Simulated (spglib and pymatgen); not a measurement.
```
CELL_PARAMETERS angstrom
      4.72154     0.00000     0.00000
      0.00000     4.72154     0.00000
      0.00000     0.00000     4.72154
ATOMIC_POSITIONS crystal
  Ce 0.00000 0.00000 0.00000
  Sn 0.50000 0.00000 0.50000
  Sn 0.00000 0.50000 0.50000
  Sn 0.50000 0.50000 0.00000
```

Q: Compute the reciprocal basis b1, b2, b3 (a_i·b_j = 2π δ_ij).

A: rows in 1/Å:
```
1.3307  0.0000  0.0000
0.0000  1.3307  0.0000
0.0000  0.0000  1.3307
```

Zone volume 2.357 Å⁻³.

Q: How many irreducible k-points remain of a Γ-centred 8×8×8 mesh, with time reversal?

A: 35 of 512.

Structure: Materials Project mp-1911, relaxed with DFT. Analysis: spglib and pymatgen, 0.01 Å.
